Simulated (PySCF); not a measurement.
diethyl selenide (C₄H₁₀Se), singlet, geometry from GFN2-xTB. Base run: PySCF with BLYP/3-21G.

Here is a job for PySCF.
```python
from pyscf import gto, scf, dft

mol = gto.Mole()
mol.atom = '''
    C     2.628920    0.239951   -0.514784
    C     1.164019    0.578068   -0.707328
    Se    0.028790   -0.458530    0.540230
    C    -1.646611    0.555518    0.290448
    C    -2.271901    0.360809   -1.076266
    H     2.944126    0.470556    0.501081
    H     2.803606   -0.819277   -0.695434
    H     3.238174    0.816368   -1.209017
    H     0.969307    1.632172   -0.500315
    H     0.839215    0.340762   -1.721815
    H    -1.409875    1.604561    0.479191
    H    -2.309376    0.195954    1.079082
    H    -2.468536   -0.693371   -1.259213
    H    -1.617887    0.732459   -1.862158
    H    -3.214180    0.903747   -1.131634
'''
mol.basis = '3-21g'
mol.charge = 0
mol.spin = 0
mol.verbose = 4
mol.build()

mf = dft.RKS(mol)
mf.xc = 'blyp'
mf.kernel()
```

Each row names what was changed in the base input (with any setting that the change needs).

```json
[
 {"change": "base", "ΔE vs base (mEh)": "0.000", "fitting functions": "-", "dipole (D)": "1.42"},
 {"change": "auxbasis = def2-svp-ri", "ΔE vs base (mEh)": "-8991.8", "fitting functions": "459", "dipole (D)": "1.37"},
 {"change": "auxbasis = cc-pvdz-jkfit", "ΔE vs base (mEh)": "-1.280", "fitting functions": "681", "dipole (D)": "1.42"},
 {"change": "auxbasis = def2-universal-jkfit", "ΔE vs base (mEh)": "-0.411", "fitting functions": "746", "dipole (D)": "1.42"},
 {"change": "auxbasis = autoaux", "ΔE vs base (mEh)": "-8.911", "fitting functions": "621", "dipole (D)": "1.44"},
 {"change": "auxbasis = even-tempered beta=3.0", "ΔE vs base (mEh)": "-59.448", "fitting functions": "327", "dipole (D)": "1.42"},
 {"change": "auxbasis = default (with mf = mf.density_fit())", "ΔE vs base (mEh)": "-0.411", "fitting functions": "746", "dipole (D)": "1.42"},
 {"change": "auxbasis = cc-pvqz-jkfit", "ΔE vs base (mEh)": "-0.995", "fitting functions": "1152", "dipole (D)": "1.42"},
 {"change": "auxbasis = def2-universal-jfit", "ΔE vs base (mEh)": "-4.844", "fitting functions": "364", "dipole (D)": "1.42"},
 {"change": "auxbasis = even-tempered beta=2.0", "ΔE vs base (mEh)": "-9.013", "fitting functions": "496", "dipole (D)": "1.44"}
]
```

A fitting set is made for a task (jfit for Coulomb, jkfit for Coulomb and exchange, ri for correlation) and for a family of orbital bases.
